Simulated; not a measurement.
**A hypothetical structure for TaTl3**

This structure for TaTl3 is made up. Its elements were placed in a known structure type with a cell scaled to their sizes. What cell does the guess relax to, and how far off was it?

Program: an electronic-structure code. Level of theory: DFT, PBE, plane-wave PAW, files of the set soft_1, scalar-relativistic, no spin, cell and ions relaxed at zero pressure; PAW set soft_1, in the first sound run; inputs show where later runs differ. Results are calculated unless marked as measured.

### Step 1. Starting point

Symmetry: Pmm2, No. 25, orthorhombic system. The conventional cell has a = 3.266 Å, b = 5.262 Å, c = 5.731 Å, α = 90.00°, β = 90.00°, γ = 90.00°. Nearest to Tl lie 8 Tl at 3.24 to 3.36 Å and 4 Ta at 3.25 Å. Nearest to Tl lie 10 Tl at 3.21 to 3.36 Å and 2 Ta at 3.27 Å. Tl has 8 Tl at 3.21 to 3.28 Å and 4 Ta at 3.22 to 3.38 Å nearest. Nearest to Ta lie 10 Tl at 3.22 to 3.38 Å and 2 Ta at 3.27 Å. Farther neighbours are not listed.

### Step 2. Relaxation of the guess

The guess takes its coordinates from another compound and its volume from a rule, so the cell and any free coordinates are relaxed together.

input.yaml reads:

```yaml
crystal:
  lattice:
    - [3.266, 0.0, 0.0]
    - [0.0, 5.262, 0.0]
    - [0.0, 0.0, 5.731]
  atoms:
    - { symbol: Tl, position: [0.5, 0.5, 0.8369] }
    - { symbol: Tl, position: [0.0, 0.5, 0.3484] }
    - { symbol: Tl, position: [0.5, 0.0, 0.4944] }
    - { symbol: Ta, position: [0.0, 0.0, 0.0108] }
kpoints:
  mp_grid: { grid: [8, 5, 5] }
scf:
  occupations: { method: fermi_dirac, width: 0.05 }
hamiltonian:
  xc: pbe
  pseudopotentials: { kind: paw, paw: { folder: soft_1 } }
relax:
  f_tol: 0.015
  max_steps: 70
  cell: {}
output:
  forces: true
  stress: true
```

Command:

```sh
dft run input.yaml --threads 4 --pin off --max-ram 10240MiB --backend cpu --events-out ev --progress --plain --runs-dir out
```

Numbers of over 12 decimals in the logs are rounded to 6 here.

What it wrote:

```text
Engine: dft, x86_64-unknown-linux-gnu
Pseudopotentials: kind: paw
Pseudopotential: Tl, paw, valence charge 13, recommended cutoff 420 eV (normal), soft_1/Tl.paw
Pseudopotential: Ta, paw, valence charge 13, recommended cutoff 420 eV (normal), soft_1/Ta.paw
Functional definition: PBE
  parameter kappa = 0.804
  parameter beta = 0.066725
  exchange = pbe_x(kappa = kappa, mu = beta*pi^2/3)
  correlation = pbe_c(beta = beta)
Crystal: 4 atoms, lattice volume = 98.491 Å³
Basis set: ecut = 420 eV, 1925 PW (Γ), exchange–correlation on 48×72×80 points (8 copies of the dense FFT grid, shifted against one another)
Bands: 32, of which v1, the nominal top of the filled ones, is band 26 counted from 1 (25 counted from 0)
Symmetry: 4 space group operations
Space group: Pmm2 (ITA 25), of the structure as read, at distance tolerance 4.6e-5 Å
k-points: 45 of 200 (time reversal used)
Non-local potential: Tl, projectors of the file, l = 0: 2, l = 1: 2, l = 2: 2, l = 3: 1
Non-local potential: Ta, projectors of the file, l = 0: 3, l = 1: 2, l = 2: 2, l = 3: 1
PAW form: soft (Blöchl's): semilocal exchange-correlation on the pseudo side does not see the compensation charge
PAW one-centre angular grid: Tl, 590 points (default); XC on 64 Gauss nodes
PAW one-centre angular grid: Ta, 590 points (default); XC on 64 Gauss nodes
Initial density: superposition of atomic densities (chi_scale 0.1, normalization cell, long waves kept (reshape's long-wave potential 0.00 eV rms))
Initial wavefunctions: pseudopotential atomic-orbital guess
Functional: x = pbe(κ = 0.804, μ = 0.219515), c = pbe(β = 0.066725)
SCF iter   1: F=—  HF=-44270.059702 eV  |F-HF|=—  |Δ(HF+E_count)|=         —  Δρ=2.83e-2  dr2=1.74e0  ethr=3.10e-3  ⟨swp⟩=6.4  Hψ=6202  notcnv=0
preconditioner: auto → Kerker (q_TF=auto, 2.453 Å⁻¹)  [metal: Δε(μ)=0.031 eV  Ē_g=10.489 eV  σ=0.050 eV  W_gap=0.15  n_scr=22 (ndim 8)  ℏωp=24.8 eV  f_vac=0.000  D(μ)=2.47/eV (n_scr^D=10)]
SCF iter   2: F=—  HF=-44269.747379 eV  |F-HF|=—  |Δ(HF+E_count)|=   3.12e-1  Δρ=1.67e-2  dr2=5.22e-1  ethr=3.10e-3  ⟨swp⟩=2.0  Hψ=1933  notcnv=0  defer=6
SCF iter   3: F=—  HF=-44269.626379 eV  |F-HF|=—  |Δ(HF+E_count)|=   1.21e-1  Δρ=4.74e-3  dr2=6.70e-2  ethr=1.00e-3  ⟨swp⟩=3.0  Hψ=2823  notcnv=0  defer=6
SCF iter   4: F=—  HF=-44269.615702 eV  |F-HF|=—  |Δ(HF+E_count)|=   1.07e-2  Δρ=1.15e-3  dr2=1.95e-3  ethr=1.29e-4  ⟨swp⟩=2.0  Hψ=1861  notcnv=0  defer=7
SCF iter   5: F=—  HF=-44269.615478 eV  |F-HF|=—  |Δ(HF+E_count)|=   2.25e-4  Δρ=4.07e-4  dr2=2.64e-4  ethr=3.75e-6  ⟨swp⟩=2.0  Hψ=1822  notcnv=0  defer=7
SCF iter   6: F=—  HF=-44269.615465 eV  |F-HF|=—  |Δ(HF+E_count)|=   1.25e-5  Δρ=8.54e-5  dr2=1.20e-5  ethr=5.07e-7  ⟨swp⟩=2.0  Hψ=1724  notcnv=0  defer=7
SCF iter   7: F=—  HF=-44269.615473 eV  |F-HF|=—  |Δ(HF+E_count)|=   8.07e-6  Δρ=1.66e-5  dr2=2.79e-7  ethr=2.31e-8  ⟨swp⟩=2.5  Hψ=2171  notcnv=0  defer=7
SCF iter   8: F=-44269.615473 eV  HF=-44269.615473 eV  |F-HF|=6.37e-9  |Δ(HF+E_count)|=   8.64e-8  Δρ=3.92e-6  dr2=2.32e-8  ethr=1.92e-10  ⟨swp⟩=4.0  Hψ=4672  notcnv=0
SCF 1 converged in 8 iterations: F = -44269.615473 eV  dr2 = 2.32e-8
  greatest PAW one-centre occupation: 0.999 electrons in one spin orbital (limit 2), on the Ta atom at site 3 (counted from 0), in its partial waves of l = 0
relax step   1: F+E_penalty+E_count = -44269.61547334 eV  Δ(F+E_penalty+E_count) = +0.000e0 eV  max|allowed force component| = 9.257e-1 eV/Å  Δτ_max = 0.0000 Å  P = -1.593 GPa  Ω = 98.491 Å³  (8 SCF iters, dr2 threshold 1.00e-7 eV, accepted)
Crystal: 4 atoms, lattice volume = 94.773 Å³
Basis set: ecut = 420 eV, 1843 PW (Γ), exchange–correlation on 48×72×80 points (8 copies of the dense FFT grid, shifted against one another)
Initial density: handed on by an earlier stage of this run
Initial wavefunctions: those handed on with the density
iter 1 solved again at ethr=2.84e-4 eV; its pass at ethr=3.10e-3 eV (dr2=1.48e-1 eV) is discarded
SCF iter   1: F=—  HF=-44269.753602 eV  |F-HF|=—  |Δ(HF+E_count)|=         —  Δρ=7.84e-3  dr2=1.49e-1  ethr=2.84e-4  ⟨swp⟩=1.0  Hψ=8191  notcnv=0
preconditioner: auto → Kerker (q_TF=auto, 2.469 Å⁻¹)  [metal: Δε(μ)=0.098 eV  Ē_g=11.167 eV  σ=0.050 eV  W_gap=0.45  n_scr=22 (ndim 8)  ℏωp=25.3 eV  f_vac=0.000  D(μ)=2.08/eV (n_scr^D=10)]
SCF iter   2: F=—  HF=-44269.734456 eV  |F-HF|=—  |Δ(HF+E_count)|=   1.91e-2  Δρ=3.82e-3  dr2=2.12e-2  ethr=2.84e-4  ⟨swp⟩=2.0  Hψ=1760  notcnv=0
SCF iter   3: F=—  HF=-44269.730634 eV  |F-HF|=—  |Δ(HF+E_count)|=   3.82e-3  Δρ=1.45e-3  dr2=3.77e-3  ethr=4.08e-5  ⟨swp⟩=1.1  Hψ=1445  notcnv=0
SCF iter   4: F=—  HF=-44269.729887 eV  |F-HF|=—  |Δ(HF+E_count)|=   7.47e-4  Δρ=2.76e-4  dr2=1.03e-4  ethr=7.26e-6  ⟨swp⟩=2.0  Hψ=1632  notcnv=0
SCF iter   5: F=—  HF=-44269.729875 eV  |F-HF|=—  |Δ(HF+E_count)|=   1.23e-5  Δρ=5.77e-5  dr2=8.22e-6  ethr=1.98e-7  ⟨swp⟩=2.7  Hψ=2358  notcnv=0
SCF iter   6: F=—  HF=-44269.729874 eV  |F-HF|=—  |Δ(HF+E_count)|=   1.26e-6  Δρ=1.63e-5  dr2=4.80e-7  ethr=1.58e-8  ⟨swp⟩=2.7  Hψ=2272  notcnv=0
SCF iter   7: F=-44269.729873 eV  HF=-44269.729873 eV  |F-HF|=9.73e-9  |Δ(HF+E_count)|=   7.33e-8  Δρ=5.49e-6  dr2=3.94e-8  ethr=7.69e-10  ⟨swp⟩=4.0  Hψ=4329  notcnv=0
SCF 2 converged in 7 iterations: F = -44269.729873 eV  dr2 = 3.94e-8
relax step   2: F+E_penalty+E_count = -44269.72987344 eV  Δ(F+E_penalty+E_count) = -1.144e-1 eV  max|allowed force component| = 1.002e0 eV/Å  Δτ_max = 0.1900 Å  P = +1.710 GPa  Ω = 94.773 Å³  energy of the carried Pulay correction = +4.832e-4 eV  (7 SCF iters, dr2 threshold 4.00e-7 eV, accepted)
Crystal: 4 atoms, lattice volume = 96.809 Å³
Basis set: ecut = 420 eV, 1887 PW (Γ), exchange–correlation on 48×72×80 points (8 copies of the dense FFT grid, shifted against one another)
iter 1 solved again at ethr=6.06e-5 eV; its pass at ethr=3.10e-3 eV (dr2=3.15e-2 eV) is discarded
SCF iter   1: F=—  HF=-44269.819219 eV  |F-HF|=—  |Δ(HF+E_count)|=         —  Δρ=3.92e-3  dr2=3.54e-2  ethr=6.06e-5  ⟨swp⟩=1.0  Hψ=7148  notcnv=0
preconditioner: auto → Kerker (q_TF=auto, 2.460 Å⁻¹)  [metal: Δε(μ)=0.014 eV  Ē_g=11.206 eV  σ=0.050 eV  W_gap=0.07  n_scr=22 (ndim 8)  ℏωp=25.0 eV  f_vac=0.000  D(μ)=2.33/eV (n_scr^D=10)]
SCF iter   2: F=—  HF=-44269.814581 eV  |F-HF|=—  |Δ(HF+E_count)|=   4.64e-3  Δρ=1.82e-3  dr2=5.73e-3  ethr=6.06e-5  ⟨swp⟩=1.8  Hψ=1524  notcnv=0
SCF iter   3: F=—  HF=-44269.813663 eV  |F-HF|=—  |Δ(HF+E_count)|=   9.18e-4  Δρ=6.76e-4  dr2=1.08e-3  ethr=1.10e-5  ⟨swp⟩=1.5  Hψ=1485  notcnv=0
SCF iter   4: F=—  HF=-44269.813462 eV  |F-HF|=—  |Δ(HF+E_count)|=   2.01e-4  Δρ=1.31e-4  dr2=3.39e-5  ethr=2.08e-6  ⟨swp⟩=2.0  Hψ=1666  notcnv=0
SCF iter   5: F=—  HF=-44269.813471 eV  |F-HF|=—  |Δ(HF+E_count)|=   8.51e-6  Δρ=3.17e-5  dr2=1.98e-6  ethr=6.53e-8  ⟨swp⟩=2.8  Hψ=2538  notcnv=0
SCF iter   6: F=-44269.813470 eV  HF=-44269.813470 eV  |F-HF|=4.66e-8  |Δ(HF+E_count)|=   2.21e-7  Δρ=9.19e-6  dr2=1.33e-7  ethr=7.69e-10  ⟨swp⟩=4.0  Hψ=4993  notcnv=0
SCF 3 converged in 6 iterations: F = -44269.813470 eV  dr2 = 1.33e-7
relax step   3: F+E_penalty+E_count = -44269.81347041 eV  Δ(F+E_penalty+E_count) = -8.360e-2 eV  max|allowed force component| = 1.214e-1 eV/Å  Δτ_max = 0.1012 Å  P = -0.567 GPa  Ω = 96.809 Å³  energy of the carried Pulay correction = +2.164e-4 eV  (6 SCF iters, dr2 threshold 4.00e-7 eV, accepted)
Crystal: 4 atoms, lattice volume = 96.228 Å³
Basis set: ecut = 420 eV, 1871 PW (Γ), exchange–correlation on 48×72×80 points (8 copies of the dense FFT grid, shifted against one another)
iter 1 solved again at ethr=3.27e-6 eV; its pass at ethr=3.10e-3 eV (dr2=1.70e-3 eV) is discarded
SCF iter   1: F=—  HF=-44269.817908 eV  |F-HF|=—  |Δ(HF+E_count)|=         —  Δρ=7.78e-4  dr2=1.79e-3  ethr=3.27e-6  ⟨swp⟩=2.1  Hψ=6803  notcnv=0
preconditioner: auto → Kerker (q_TF=auto, 2.462 Å⁻¹)  [metal: Δε(μ)=0.015 eV  Ē_g=11.171 eV  σ=0.050 eV  W_gap=0.07  n_scr=22 (ndim 8)  ℏωp=25.1 eV  f_vac=0.000  D(μ)=2.27/eV (n_scr^D=10)]
SCF iter   2: F=—  HF=-44269.817666 eV  |F-HF|=—  |Δ(HF+E_count)|=   2.41e-4  Δρ=3.82e-4  dr2=3.09e-4  ethr=3.27e-6  ⟨swp⟩=1.7  Hψ=1522  notcnv=0
SCF iter   3: F=—  HF=-44269.817611 eV  |F-HF|=—  |Δ(HF+E_count)|=   5.50e-5  Δρ=1.46e-4  dr2=6.07e-5  ethr=5.94e-7  ⟨swp⟩=1.9  Hψ=1522  notcnv=0
SCF iter   4: F=—  HF=-44269.817597 eV  |F-HF|=—  |Δ(HF+E_count)|=   1.49e-5  Δρ=3.43e-5  dr2=1.91e-6  ethr=1.17e-7  ⟨swp⟩=2.0  Hψ=1627  notcnv=0
SCF iter   5: F=-44269.817596 eV  HF=-44269.817596 eV  |F-HF|=1.63e-7  |Δ(HF+E_count)|=   5.27e-7  Δρ=1.08e-5  dr2=2.13e-7  ethr=7.69e-10  ⟨swp⟩=4.0  Hψ=5119  notcnv=0
SCF 4 converged in 5 iterations: F = -44269.817596 eV  dr2 = 2.13e-7
relax step   4: F+E_penalty+E_count = -44269.81759589 eV  Δ(F+E_penalty+E_count) = -4.125e-3 eV  max|allowed force component| = 2.074e-2 eV/Å  Δτ_max = 0.0087 Å  P = -0.092 GPa  Ω = 96.228 Å³  energy of the carried Pulay correction = +2.919e-4 eV  (5 SCF iters, dr2 threshold 4.00e-7 eV, accepted)
Crystal: 4 atoms, lattice volume = 96.254 Å³
iter 1 solved again at ethr=3.92e-7 eV; its pass at ethr=3.10e-3 eV (dr2=2.04e-4 eV) is discarded
SCF iter   1: F=—  HF=-44269.817870 eV  |F-HF|=—  |Δ(HF+E_count)|=         —  Δρ=5.14e-4  dr2=2.14e-4  ethr=3.92e-7  ⟨swp⟩=2.0  Hψ=6760  notcnv=0
preconditioner: auto → Kerker (q_TF=auto, 2.462 Å⁻¹)  [metal: Δε(μ)=0.003 eV  Ē_g=11.182 eV  σ=0.050 eV  W_gap=0.02  n_scr=22 (ndim 8)  ℏωp=25.1 eV  f_vac=0.000  D(μ)=2.30/eV (n_scr^D=10)]
SCF iter   2: F=—  HF=-44269.817845 eV  |F-HF|=—  |Δ(HF+E_count)|=   2.44e-5  Δρ=2.99e-4  dr2=7.72e-5  ethr=3.92e-7  ⟨swp⟩=1.0  Hψ=1440  notcnv=0
SCF iter   3: F=—  HF=-44269.817844 eV  |F-HF|=—  |Δ(HF+E_count)|=   1.40e-6  Δρ=3.38e-5  dr2=1.98e-6  ethr=1.48e-7  ⟨swp⟩=2.4  Hψ=2180  notcnv=0
SCF iter   4: F=—  HF=-44269.817844 eV  |F-HF|=—  |Δ(HF+E_count)|=   2.85e-7  Δρ=1.14e-5  dr2=1.51e-7  ethr=3.80e-9  ⟨swp⟩=2.2  Hψ=2197  notcnv=0
SCF iter   5: F=-44269.817844 eV  HF=-44269.817844 eV  |F-HF|=2.93e-9  |Δ(HF+E_count)|=   1.82e-8  Δρ=2.33e-6  dr2=7.42e-9  ethr=2.32e-10  ⟨swp⟩=4.0  Hψ=4247  notcnv=0
SCF 5 converged in 5 iterations: F = -44269.817844 eV  dr2 = 7.42e-9
relax step   5: F+E_penalty+E_count = -44269.81784358 eV  Δ(F+E_penalty+E_count) = -2.477e-4 eV  max|allowed force component| = 1.746e-2 eV/Å  Δτ_max = 0.0095 Å  P = -0.089 GPa  Ω = 96.254 Å³  energy of the carried Pulay correction = +2.886e-4 eV  (5 SCF iters, dr2 threshold 1.21e-7 eV, accepted)
Crystal: 4 atoms, lattice volume = 96.159 Å³
iter 1 solved again at ethr=1.79e-7 eV; its pass at ethr=3.10e-3 eV (dr2=9.28e-5 eV) is discarded
SCF iter   1: F=—  HF=-44269.817977 eV  |F-HF|=—  |Δ(HF+E_count)|=         —  Δρ=2.53e-4  dr2=9.60e-5  ethr=1.79e-7  ⟨swp⟩=2.0  Hψ=6624  notcnv=0
preconditioner: auto → Kerker (q_TF=auto, 2.463 Å⁻¹)  [metal: Δε(μ)=0.006 eV  Ē_g=11.184 eV  σ=0.050 eV  W_gap=0.03  n_scr=22 (ndim 8)  ℏωp=25.1 eV  f_vac=0.000  D(μ)=2.30/eV (n_scr^D=10)]
SCF iter   2: F=—  HF=-44269.817979 eV  |F-HF|=—  |Δ(HF+E_count)|=   2.55e-6  Δρ=1.42e-4  dr2=2.21e-5  ethr=1.79e-7  ⟨swp⟩=1.5  Hψ=1485  notcnv=0
SCF iter   3: F=—  HF=-44269.817969 eV  |F-HF|=—  |Δ(HF+E_count)|=   1.07e-5  Δρ=3.99e-5  dr2=3.84e-6  ethr=4.26e-8  ⟨swp⟩=2.0  Hψ=1655  notcnv=0
SCF iter   4: F=—  HF=-44269.817968 eV  |F-HF|=—  |Δ(HF+E_count)|=   6.35e-7  Δρ=9.93e-6  dr2=1.07e-7  ethr=7.38e-9  ⟨swp⟩=2.0  Hψ=1594  notcnv=0
SCF iter   5: F=-44269.817968 eV  HF=-44269.817968 eV  |F-HF|=5.52e-9  |Δ(HF+E_count)|=   1.97e-8  Δρ=2.66e-6  dr2=8.12e-9  ethr=1.59e-10  ⟨swp⟩=4.0  Hψ=4277  notcnv=0
SCF 6 converged in 5 iterations: F = -44269.817968 eV  dr2 = 8.12e-9
relax step   6: F+E_penalty+E_count = -44269.81796800 eV  Δ(F+E_penalty+E_count) = -1.244e-4 eV  max|allowed force component| = 1.150e-3 eV/Å  Δτ_max = 0.0047 Å  P = +0.001 GPa  Ω = 96.159 Å³  energy of the carried Pulay correction = +3.010e-4 eV  (5 SCF iters, dr2 threshold 8.29e-8 eV, accepted)
Basis set: ecut = 420 eV, 1871 PW (Γ), exchange–correlation on 48×80×80 points (8 copies of the dense FFT grid, shifted against one another)
Initial wavefunctions: pseudopotential atomic-orbital guess (no wavefunctions were taken with the density)
iter 1 solved again at ethr=2.01e-8 eV; its pass at ethr=3.10e-3 eV (dr2=1.05e-5 eV) is discarded
SCF iter   1: F=—  HF=-44269.817797 eV  |F-HF|=—  |Δ(HF+E_count)|=         —  Δρ=8.16e-5  dr2=4.47e-7  ethr=2.01e-8  ⟨swp⟩=3.1  Hψ=10258  notcnv=0
preconditioner: auto → Kerker (q_TF=auto, 2.463 Å⁻¹)  [metal: Δε(μ)=0.007 eV  Ē_g=11.187 eV  σ=0.050 eV  W_gap=0.04  n_scr=22 (ndim 8)  ℏωp=25.1 eV  f_vac=0.000  D(μ)=2.30/eV (n_scr^D=10)]
SCF iter   2: F=—  HF=-44269.817790 eV  |F-HF|=—  |Δ(HF+E_count)|=   6.69e-6  Δρ=4.23e-5  dr2=1.23e-7  ethr=8.60e-10  ⟨swp⟩=1.4  Hψ=1831  notcnv=0
SCF iter   3: F=—  HF=-44269.817794 eV  |F-HF|=—  |Δ(HF+E_count)|=   4.31e-6  Δρ=1.15e-6  dr2=1.14e-9  ethr=2.37e-10  ⟨swp⟩=2.0  Hψ=2533  notcnv=0
SCF iter   4: F=—  HF=-44269.817794 eV  |F-HF|=—  |Δ(HF+E_count)|=  5.68e-10  Δρ=4.70e-7  dr2=1.59e-10  ethr=2.20e-12  ⟨swp⟩=2.0  Hψ=1565  notcnv=0
SCF iter   5: F=-44269.817794 eV  HF=-44269.817794 eV  |F-HF|=0.00e0  |Δ(HF+E_count)|=  2.47e-10  Δρ=1.27e-7  dr2=2.70e-11  ethr=1.00e-12  ⟨swp⟩=4.0  Hψ=4430  notcnv=0
SCF 7 converged in 5 iterations: F = -44269.817794 eV  dr2 = 2.70e-11
relax step   7: F+E_penalty+E_count = -44269.81779447 eV  Δ(F+E_penalty+E_count) = +1.735e-4 eV  max|allowed force component| = 1.147e-3 eV/Å  Δτ_max = 0.0000 Å  P = -0.001 GPa  Ω = 96.159 Å³  stress off target by 1.71e-2 GPa  SCF on the basis re-selected at this cell (its energy is not comparable with the rows above)  (5 SCF iters)
basis re-selected at this cell: Δ(F+E_penalty+E_count) = +1.735e-4 eV, ΔP = -0.002 GPa vs the last step (what re-selecting the basis moved, of the pressure what is left beyond the Pulay correction that the steps carried, after the strain that the cell walked since its last selection, with what the two solves' SCF thresholds leave and, on support functions, any second-order correction that the steps lacked; it is no measure of the basis error at this ecutwfc). The dense FFT grid was sized anew with the basis: this SCF ran on 24×40×40 points, the steps before it on 24×36×40, so part of this shift can come from that change (see relax.cell in the input reference). [rest of the remark cut]
SCF converged after 5 iterations
Free energy (F): -44269.817794 eV
Harris-Foulkes:  -44269.817794 eV  (|F-HF|=0.00e0)
Internal energy: -44269.799010 eV  (E = F + TS)
E sigma→0 (E₀):  -44269.808402 eV
Entropy (-TS):   -0.018785 eV (-4.696 meV/atom)
Fermi energy:    13.476830 eV
--- Per-component energies (eV) ---
  E_band       = -47.964418
  E_kinetic    = 1192.899389
  E_local      = -2832.899179  (includes V_loc(G=0)·N_el)
  E_nonlocal   = 932.264328
  E_hartree    = 1043.337936
  E_xc         = -876.482225
  E_vxc        = -601.075256  (∫ρ·V_xc dr)
  E_paw        = -38863.015643  (= ΣΔE_a)
  E_vpaw       = -825.829584  (= ΣTr[D̂ρ^β])
  E_aug_tail   = -0.000036  (compensation charges beyond the density's cutoff)
  E_ewald      = -4865.903582
  E_smearing   = -0.018785  (= −TS)
  E_closure    = -0.000000  (closes the sum)
  Σ components = -44269.817794   (vs F -44269.817794, Δ=0.00e0)
--- Forces (eV/Å), atoms counted from 1 ---
  atom   1  Tl     0.00000000    -0.00000000     0.00023543
  atom   2  Tl     0.00000000    -0.00000000     0.00019804
  atom   3  Tl    -0.00000000     0.00000000     0.00071349
  atom   4  Ta     0.00000000     0.00000000    -0.00114763
  max |Σ_I F_I| component: 6.70e-7 eV/Å
--- Stress (GPa, compression-positive) ---
       -0.017141       0.000000      -0.000000
        0.000000       0.004696      -0.000000
       -0.000000      -0.000000       0.008809
  P = ⅓ Tr σ = -0.0012 GPa (-0.012 kbar)
--- Relaxed structure (6 steps of the walk, 6 accepted, 1 SCFs on fresh bases) ---
  F+E_penalty+E_count = -44269.81779447 eV   max|allowed force component| = 1.147e-3 eV/Å   (the final SCF, on the basis selected at the relaxed cell)
  cell:  # Å, volume = 96.1586 Å³
    - [3.153713, 0.0, 0.0]
    - [0.0, 5.475803, 0.0]
    - [0.0, 0.0, 5.568243]
  atoms:
    - { symbol: Tl, position: [0.500000, 0.5, 0.858602] }
    - { symbol: Tl, position: [0.0, 0.5, 0.341794] }
    - { symbol: Tl, position: [0.500000, 0.0, 0.494032] }
    - { symbol: Ta, position: [0.0, 0.0, -0.0039276] }
```

Elapsed: 13 s, on 4 threads of Intel Xeon at 2.60GHz (Ice Lake), shared host; peak memory 0.48 GiB.

The steps of the relaxation:

```tsv
step	energy less that of the first step (eV)	largest force component (eV/Å)	pressure (GPa)	volume (Å³)
1	0.0000	0.9257	-1.59	98.49
2	-0.1144	1.0019	1.71	94.77
3	-0.1980	0.1214	-0.57	96.81
4	-0.2021	0.0207	-0.09	96.23
5	-0.2024	0.0175	-0.09	96.25
6	-0.2025	0.0011	0.00	96.16
7*	-0.2023	0.0011	0.00	96.16
```

Relaxation steps marked * repeat the geometry before them on a plane-wave basis chosen anew for their cell, so energy and pressure can jump there.

The run keeps the 4 symmetry operations that it works with, so distortions that break them were not tested.

```tsv
conventional cell, symmetrised	before	after	change
a (Å)	3.266	3.154	-3.4 %
b (Å)	5.262	5.476	+4.1 %
c (Å)	5.731	5.568	-2.8 %
volume (Å³/atom)	24.62	24.04	-2.4 %
```

The atoms that moved most (Å, as changes of fractional coordinates times the final cell):

```tsv
atom	dx	dy	dz	length
Tl1	0.000	0.000	0.121	0.121
Ta4	0.000	0.000	-0.082	0.082
Tl2	0.000	0.000	-0.037	0.037
```

Final coordinates:

```xyz
4
Lattice="3.1537 0.0000 0.0000 0.0000 5.4758 0.0000 0.0000 0.0000 5.5682" Properties=species:S:1:pos:R:3 pbc="T T T"
Tl    1.5769    2.7379    4.7809
Tl    0.0000    2.7379    1.9032
Tl    1.5769    0.0000    2.7509
Ta    0.0000    0.0000   -0.0219
```

This step gave:

- free energy: -44269.8178 eV
- energy at zero smearing: -44269.8084 eV
- smearing term TS: 0.01878 eV
- Fermi energy: 13.48 eV
- electrons: 52
- symmetry operations: 4
- pressure: -0.001212 GPa

Shortest distances by pair of elements, guess and relaxed (not always the same contact):

```tsv
pair	guess (Å)	relaxed (Å)
Tl–Tl	3.208	3.119
Ta–Ta	3.266	3.154
Ta–Tl	3.217	3.190
```

The relaxation ends with a largest force component of 0.0011 eV/Å and a pressure of 0.00 GPa.

[end of part 1 of 2]

[Logs are printed without paths, hosts, clocks, repeated set-up lines and the standing remarks that a program may print on its own settings, such as how far it seeks lower states.]

[Hosts, paths, dates, database ids (printed as entryN), source tags and the programs' standing remarks are cut or masked in the printed files.]
